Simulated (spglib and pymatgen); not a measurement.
```cif
data_Cl24Cs8Gd4Na4
_chemical_formula_sum 'Cs8 Na4 Gd4 Cl24'
_space_group_name_H-M_alt 'Fm-3m'
_space_group_IT_number 225
_space_group_name_Hall '-F 4 2 3'
_cell_length_a 10.96976
_cell_length_b 10.96976
_cell_length_c 10.96976
_cell_angle_alpha 90.000
_cell_angle_beta 90.000
_cell_angle_gamma 90.000
loop_
_atom_site_label
_atom_site_type_symbol
_atom_site_symmetry_multiplicity
_atom_site_Wyckoff_symbol
_atom_site_fract_x
_atom_site_fract_y
_atom_site_fract_z
_atom_site_occupancy
Cs1 Cs 8 c 0.25000 0.25000 0.25000 1
Na1 Na 4 b 0.50000 0.50000 0.50000 1
Gd1 Gd 4 a 0.00000 0.00000 0.00000 1
Cl1 Cl 24 e 0.00000 0.00000 0.24383 1
```

Task: Treat the ions as point charges Cs +1, Na +1, Gd +3, Cl -1: what are the Madelung potentials and the lattice sum per formula unit?

Result: Ewald energy -70.80 eV per Cs2NaGdCl6 (-6831 kJ/mol). Potentials: Cs (8c) -7.07 V, Na (4b) -11.08 V, Gd (4a) -21.46 V, Cl (24e) 8.67 V (zero of potential: the cell average). This is the point-charge term alone, without repulsion, polarisation or covalency.

Structure: Materials Project mp-1112657, relaxed with DFT. Worked out with spglib and pymatgen to 0.01 Å.
